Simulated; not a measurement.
## Slip systems of Ba (bcc)

These are PBE (plane waves to 420 eV, PAW) values and carry that method's errors.

Tilted periodic cells with one fault, atoms relaxed along the normal alone, height of the stack held; peaks read from 12 or 18 points a line.

Spin-orbit coupling is left out.

```
plane, cut and direction           highest fault energy (J/m²)
---------------------------------  ---------------------------
{112}, gap 2.05 Å, along 1/2<111>                          ___
{110}, gap 3.55 Å, along 1/2<111>                         0.12
{110}, gap 3.55 Å, along <110>                            0.29
{100}, gap 2.51 Å, along <110>                            0.65
{110}, gap 3.55 Å, along <001>                            0.29
{100}, gap 2.51 Å, along <100>                             ___
```

What belongs in the gaps?


- {112}, gap 2.05 Å, along 1/2<111>, highest fault energy (J/m²): 0.14
- {100}, gap 2.51 Å, along <100>, highest fault energy (J/m²): 0.35
